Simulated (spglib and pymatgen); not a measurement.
## K2LiCrF6 in Fm-3m

```cif
data_Cr4F24K8Li4
_chemical_formula_sum 'K8 Li4 Cr4 F24'
_space_group_name_H-M_alt 'Fm-3m'
_space_group_IT_number 225
_space_group_name_Hall '-F 4 2 3'
_cell_length_a 8.11643
_cell_length_b 8.11643
_cell_length_c 8.11643
_cell_angle_alpha 90.000
_cell_angle_beta 90.000
_cell_angle_gamma 90.000
loop_
_atom_site_label
_atom_site_type_symbol
_atom_site_symmetry_multiplicity
_atom_site_Wyckoff_symbol
_atom_site_fract_x
_atom_site_fract_y
_atom_site_fract_z
_atom_site_occupancy
K1 K 8 c 0.25000 0.25000 0.25000 1
Li1 Li 4 b 0.50000 0.50000 0.50000 1
Cr1 Cr 4 a 0.00000 0.00000 0.00000 1
F1 F 24 e 0.00000 0.00000 0.24091 1
```

**Question.** How many optical modes are there at Γ, of which symmetry, and which show in IR and Raman spectra?

**Answer.** Point group m-3m, 10 atoms in the primitive cell, 30 modes. Γ = A1g + Eg + T1g + 2T2g + 5T1u + T2u. Acoustic: T1u. IR active: 4T1u. Raman active: A1g + Eg + 2T2g. Silent: T1g + T2u. (Labels as in phonopy's character tables, standard setting.)

**Question.** State what symmetry allows for the dielectric, piezoelectric and elastic tensors.

**Answer.** 
| Quantity | Result |
|---|---|
| Point group | m-3m |
| Centre of inversion | yes |
| Chiral (Sohncke) group | no |
| Spontaneous polarisation | forbidden |
| Dielectric tensor | 1 independent; non-zero ε11, ε22, ε33 |
| Piezoelectric tensor | all zero |
| Elastic tensor | 3 independent; non-zero C11, C12, C13, C22, C23, C33, C44, C55, C66 |

(Cartesian frame: a along x, b in the xy plane; Voigt indices.)

Coordinates from mp-1111927 of the Materials Project (computed, not measured). (spglib and pymatgen; tolerance 0.01 Å.)
